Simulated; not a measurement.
Input for ZrOBr, SMILES [O]=[Zr][Br] (connectivity only; charge and spin as stated), neutral, multiplicity 2, CAM-B3LYP/def2-TZVPD. Coordinates come from a PBE0-D3(BJ)/def2-TZVP optimisation. The spin state was assumed, not searched. The def2 effective core potentials stand for the cores of Zr; spin–orbit coupling is left out.

Input for the program:
```yaml
crystal:
  periodic: [false, false, false]
  atoms:
    - {symbol: Zr, position_ang: [0.31691501, 0.96246862, 0.00000000]}
    - {symbol: O, position_ang: [-1.18065125, 1.80957341, 0.00000000]}
    - {symbol: Br, position_ang: [-0.09232544, -1.51358091, 0.00000000]}
basis:
  gaussian:
    orbitals: def2-TZVPD
hamiltonian:
  xc: {name: CAM-B3LYP}
magnetization: {spin_polarized: true, initial_magnetization: 1}
```

Log of the run:

```
WARN dft: RAYON_NUM_THREADS=1 ignored (pool sized by the plan → 1); use --threads N
Functional definition: CAM-B3LYP
integrals: 0.08 GiB planned
995 factors; their error is unknown
integrals: 0.11 GiB planned
240 factors; integrals over basis functions are off by at most 6.9e-5 eV
mean field: 0.95 GiB planned
mean field evaluation 1: about -73365.7110 eV, gradient 5.7e1 eV
mean field evaluation 2: about -73198.3189 eV, gradient 1.7e2 eV
mean field evaluation 4: about -73378.0240 eV, gradient 4.8e0 eV
mean field evaluation 8: about -73378.1535 eV, gradient 2.2e-1 eV
mean field evaluation 16: about -73378.4234 eV, gradient 2.0e-2 eV
mean field evaluation 32: about -73378.4234 eV, gradient 2.2e-5 eV
mean field -73378.42343684 eV, -2696.6073236219 hartree, gradient 2.2e-5 eV, S^2 0.751847; 3 other end points of the search recorded, 0 dependent functions left out
reference -73378.42354811 eV, -2696.6073277111 hartree; 28, 27 occupied and 109, 110 virtual orbitals, 995 factors
Total energy: -73378.42354811 eV, -2696.6073277111 hartree
```

Self-consistency was reached.
